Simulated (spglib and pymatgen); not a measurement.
Ho3Mg structure problem

A powder of Ho3Mg is tetragonal.

Simulated powder pattern, Cu Kα, λ = 1.54184 Å (kinematic, ideal powder, no thermal factors, no anomalous dispersion; the 18 strongest lines at most, above 1 %, up to 2θ = 90°):

```
2θ (°)  I/Imax (%)
------  ----------
9.56            16
19.19          5.5
25.04          6.5
26.86           16
28.96          6.3
31.74          100
35.71           38
38.95           14
46.61          7.0
51.39           13
53.86           21
56.04          6.4
61.67           30
66.06           10
66.31           11
84.35          6.4
86.55          6.2
88.29          9.7
```

Task: What lattice and cell parameters give these lines?

Result: Centring P, a = 3.556 Å, b = 3.556 Å, c = 9.249 Å, α = 90.00°, β = 90.00°, γ = 90.00°. Lines: 9.56° (001), 19.19° (002), 25.04° (100), 26.86° (101), 28.96° (003), 31.74° (102), 35.71° (110), 38.95° (004), 46.61° (113), 51.39° (200), 53.86° (114), 56.04° (105), 61.67° (212), 66.06° (106), 66.31° (204), 84.35° (302), 86.55° (310), 88.29° (216). The structure behind the pattern has space group P4/mmm (No. 123); the lines alone need not fix it.

Coordinates from mp-1224013 of the Materials Project (computed, not measured). Worked out with spglib and pymatgen to 0.01 Å.
